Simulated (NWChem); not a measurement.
|  | SMILES | formula | geometry optimised at |
|---|---|---|---|
| A | [Cl][Be][S]C | CH3BeClS | PBE0/def2-SVP |
| B | C[Si](O)(Cl)Cl | CH4Cl2OSi | PBE0/def2-SVP |
| C | Cl[SiH2]NC | CH6ClNSi | PBE0/def2-SVP |
| D | [OH][Ga]([Br])[Cl] | GaHOBrCl | PBE-D3(BJ)/def2-SVP |

Question: Rank by dipole moment, lowest first, as NWChem gives it at B3LYP/def2-SVP. Flexible species stand in one conformer each, which need not be the lowest.

Answer: B (1.01 D), D (1.27 D), A (1.75 D), C (2.22 D)
